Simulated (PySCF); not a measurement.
H4Al2Cl2, singlet (CAM-B3LYP/def2-SVP optimised geometry):

```
8

Al    -1.767     1.305     2.190
Al    -0.307    -0.682     0.000
Cl    -1.036    -0.895     2.190
H     -0.814     2.142     3.112
H     -3.336     1.304     2.188
Cl    -1.037     1.518     0.000
H      1.262    -0.682     0.000
H     -1.262    -1.518    -0.922
```

Method: CAM-B3LYP/def2-TZVP in PySCF 2.14.0.

**Question.** What are the frontier orbital energies and the dipole moment?

**Answer.** HOMO-2 -11.01 eV, HOMO-1 -10.34 eV, HOMO -9.81 eV, LUMO -0.01 eV, LUMO+1 1.08 eV; dipole moment 0.00 D.

On the same geometry PBE/def2-TZVP in PySCF gives HOMO-2 -8.29 eV, HOMO-1 -7.57 eV, HOMO -7.14 eV, LUMO -1.75 eV, LUMO+1 -0.74 eV; dipole moment 0.00 D.

Meta-Löwdin charges at CAM-B3LYP/def2-TZVP: Al1 0.53, Al2 0.53, Cl3 -0.25, H4 -0.14, H5 -0.14, Cl6 -0.25, H7 -0.14, H8 -0.14.
